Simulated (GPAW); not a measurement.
Sensitivity of a calculation on a sheet of SnSe2 (3 atoms in the cell) to its settings

```yaml
crystal:
  lattice:
    - [3.85745, 0.00000, 0.00000]
    - [-1.92873, 3.34065, 0.00000]
    - [0.00000, 0.00000, 17.09974]
  atoms:
    - { symbol: Sn, position: [0.00000, 0.00000, 0.50000] }
    - { symbol: Se, position: [0.33333, 0.66667, 0.59064] }
    - { symbol: Se, position: [0.66667, 0.33333, 0.40936] }
```

Base run A: GPAW 25.7.0 with PBE, GPAW PAW datasets PBE (gpaw-data 1.0.1), self-consistent single point.

Its settings: mode = pw; ecut = 600 eV; xc = PBE; kpts = 7 7 1; mesh shift (steps) = 0 0 0; occupations.name = fermi-dirac; occupations.width = 0.1 eV; nbands = -9; convergence.density = 1e-05 e/electron; convergence.energy = 1e-05 eV/electron; symmetry.symmorphic = false; symmetry.tolerance = 0.0005; maxiter = 120.

The starting cell was generated: these elements placed on a structure prototype, without a prior relaxation; it need not be a known phase or ordering of this composition. Its lattice was rescaled in the plane by a random factor within 2.5 % of one.

ΔF is the free energy per atom less that of run A. A dash stands where there is no value to compare (another energy zero or no entropy term, no result, no spin, no clean gap, or a mesh too coarse for one). Total energies depend on the potentials, the functional and any Hubbard or dispersion term, so they are compared only between runs that share all of them.

Runs:
- B: ecut: 600 eV → 690 eV; nbands: -9 → -6; convergence.bands: default → -4
- C: vacuum of 8 angstrom (first run: 14 Å); pbc: True → (True, True, False); poissonsolver: default → dipolelayer xy
- D: nbands: -9 → -6; symmetry.symmorphic: false → default; symmetry.tolerance: 0.0005 → default; convergence.bands: default → -4; symmetry: default → off
- E: nbands: -9 → -6; symmetry.symmorphic: false → default; symmetry.tolerance: 0.0005 → default; convergence.bands: default → -4; symmetry.point_group: default → false
- F: nbands: -9 → -8; convergence.bands: default → -6
- G: lattice scaled in the plane by 0.985
- H: vacuum of 15 angstrom (first run: 14 Å)
- I: nbands: -9 → -6; convergence.bands: default → -4; mixer.beta: default → 0.02
- J: xc: PBE → vdW-DF (libvdwxc); nbands: -9 → -6; convergence.bands: default → -4; potentials: GPAW PAW datasets revPBE (gpaw-data 1.0.1) [vdW-DF]
- K: nbands: -9 → -6; convergence.bands: default → -4; eigensolver: default → {name: davidson, niter: 1}

| run | ΔF (meV/atom) | largest force (eV/Å) | k-points | rough core time (s) |
|---|---|---|---|---|
| A | 0.00 | 0.434 | 8 | 30 |
| B | -0.16 | 0.434 | 8 | 30 |
| C | 0.39 | 0.433 | 8 | 20 |
| D | 0.00 | 0.434 | 49 | 100 |
| E | 0.00 | 0.434 | 25 | 60 |
| F | 0.00 | 0.432 | 8 | 30 |
| G | 13.2 | 0.653 | 8 | 30 |
| H | 0.00 | 0.433 | 8 | 30 |
| I | 0.00 | 0.433 | 8 | 30 |
| J | – | 0.884 | 8 | 30 |
| K | 0.00 | 0.433 | 8 | 20 |

Run B against A: The free energy hardly moves (within 1 meV/atom) and the largest force stays at 0.434 eV/Å.

Run G against A: The free energy goes up by 13.2 meV/atom and the largest force goes from 0.434 to 0.653 eV/Å.
